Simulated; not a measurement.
These are B3LYP-D3(BJ)/def2-TZVP values and carry that method's errors. No frequencies were computed at this level.

Input for the program:
```yaml
crystal:
  periodic: [false, false, false]
  atoms:
    - { symbol: N, position_ang: [0.676026, 1.265247, -0.371585] }
    - { symbol: C, position_ang: [0.660192, 0.015931, -0.491506] }
    - { symbol: C, position_ang: [-0.518545, -0.739261, 0.030216] }
    - { symbol: O, position_ang: [-1.481006, 0.09361, 0.604699] }
    - { symbol: H, position_ang: [1.491173, 1.747927, -0.736449] }
    - { symbol: H, position_ang: [1.441077, -0.601314, -0.951622] }
    - { symbol: H, position_ang: [-0.966381, -1.309075, -0.798841] }
    - { symbol: H, position_ang: [-0.166609, -1.470274, 0.774758] }
    - { symbol: H, position_ang: [-1.135934, 0.997206, 0.521875] }
basis:
  gaussian: { orbitals: def2-tzvp }
hamiltonian:
  xc: b3lyp
  dispersion: d3bj
relax:
  max_steps: 150
```

Output:

```
Functional definition: B3LYP
886 factors; their error is unknown
mean field evaluation 1: about -5685.6282 eV, gradient 6.7e1 eV
mean field evaluation 2: about -5675.3471 eV, gradient 9.7e1 eV
mean field evaluation 4: about -5694.1451 eV, gradient 6.6e0 eV
mean field evaluation 8: about -5694.2302 eV, gradient 5.3e-1 eV
mean field evaluation 16: about -5694.2305 eV, gradient 3.7e-5 eV
mean field -5694.23052128 eV, -209.2591119689 hartree, gradient 3.8e-5 eV, S^2 0.000000; 0 other end points of the search recorded, 0 dependent functions left out
reference -5694.23075632 eV, -209.2591206066 hartree; 16, 16 occupied and 138, 138 virtual orbitals, 886 factors
relax step   1: F+E_penalty+E_count = -5694.47031332 eV  Δ(F+E_penalty+E_count) = +0.000e0 eV  max|allowed force component| = 6.566e-1 eV/Å  Δτ_max = 0.0000 Å  (28 SCF iters, accepted)
these checks for a lower state are left out or cut short: starts, cluster_reference, orbital_swaps, neighbouring_geometries, increment
886 factors; their error is unknown
mean field -5694.24186274 eV, -209.2595287600 hartree, gradient 1.8e-5 eV, S^2 0.000000; 0 other end points of the search recorded, 0 dependent functions left out
reference -5694.24209756 eV, -209.2595373895 hartree; 16, 16 occupied and 138, 138 virtual orbitals, 886 factors
relax step   2: F+E_penalty+E_count = -5694.48130604 eV  Δ(F+E_penalty+E_count) = -1.099e-2 eV  max|allowed force component| = 3.061e-1 eV/Å  Δτ_max = 0.0194 Å  (32 SCF iters, accepted)
these checks for a lower state are left out or cut short: starts, cluster_reference, orbital_swaps, neighbouring_geometries, increment
886 factors; their error is unknown
mean field -5694.24720876 eV, -209.2597252225 hartree, gradient 1.8e-5 eV, S^2 0.000000; 0 other end points of the search recorded, 0 dependent functions left out
reference -5694.24744285 eV, -209.2597338251 hartree; 16, 16 occupied and 138, 138 virtual orbitals, 886 factors
relax step   3: F+E_penalty+E_count = -5694.48650202 eV  Δ(F+E_penalty+E_count) = -5.196e-3 eV  max|allowed force component| = 4.558e-2 eV/Å  Δτ_max = 0.0311 Å  (31 SCF iters, accepted)
these checks for a lower state are left out or cut short: starts, cluster_reference, orbital_swaps, neighbouring_geometries, increment
886 factors; their error is unknown
mean field evaluation 32: about -5694.2525 eV, gradient 5.6e-1 eV
mean field -5694.24731195 eV, -209.2597290147 hartree, gradient 1.8e-5 eV, S^2 0.000000; 0 other end points of the search recorded, 0 dependent functions left out
reference -5694.24754595 eV, -209.2597376139 hartree; 16, 16 occupied and 138, 138 virtual orbitals, 886 factors
relax step   4: F+E_penalty+E_count = -5694.48663775 eV  Δ(F+E_penalty+E_count) = -1.357e-4 eV  max|allowed force component| = 1.398e-2 eV/Å  Δτ_max = 0.0028 Å  (32 SCF iters, accepted)
these checks for a lower state are left out or cut short: starts, cluster_reference, orbital_swaps, neighbouring_geometries, increment
886 factors; their error is unknown
mean field -5694.24732231 eV, -209.2597293955 hartree, gradient 1.8e-5 eV, S^2 0.000000; 0 other end points of the search recorded, 0 dependent functions left out
reference -5694.24755630 eV, -209.2597379943 hartree; 16, 16 occupied and 138, 138 virtual orbitals, 886 factors
relax step   5: F+E_penalty+E_count = -5694.48664705 eV  Δ(F+E_penalty+E_count) = -9.301e-6 eV  max|allowed force component| = 3.401e-3 eV/Å  Δτ_max = 0.0010 Å  (33 SCF iters, accepted)
886 factors; their error is unknown
mean field evaluation 64: about -5694.2473 eV, gradient 9.9e-4 eV
mean field -5694.24732231 eV, -209.2597293955 hartree, gradient 1.8e-5 eV, S^2 0.000000; 1 other end points of the search recorded, 0 dependent functions left out
reference -5694.24755630 eV, -209.2597379943 hartree; 16, 16 occupied and 138, 138 virtual orbitals, 886 factors
Total energy: -5694.48688104 eV, -209.2685330162 hartree
Atom 0 at     0.674974     1.282749    -0.369153 Å, force    -0.000541    -0.003401     0.000053 eV/Å
Atom 1 at     0.653399     0.023952    -0.486968 Å, force    -0.002393    -0.000075    -0.002983 eV/Å
Atom 2 at    -0.526303    -0.740188     0.034046 Å, force     0.000602     0.001527     0.002123 eV/Å
Atom 3 at    -1.494409     0.091747     0.611259 Å, force    -0.001935     0.001539     0.001135 eV/Å
Atom 4 at     1.516683     1.704638    -0.754069 Å, force     0.001051     0.000910     0.000494 eV/Å
Atom 5 at     1.449171    -0.566773    -0.952254 Å, force     0.002303    -0.000571    -0.000250 eV/Å
Atom 6 at    -0.958339    -1.316790    -0.796804 Å, force     0.001403     0.000627    -0.000873 eV/Å
Atom 7 at    -0.164237    -1.476900     0.765886 Å, force     0.000753    -0.000234    -0.000134 eV/Å
Atom 8 at    -1.150946     0.997562     0.529603 Å, force    -0.001242    -0.000322     0.000435 eV/Å
Dipole moment:     0.555868    -0.185904    -0.301634 e Å
```

Cost: very roughly 15 core-seconds.
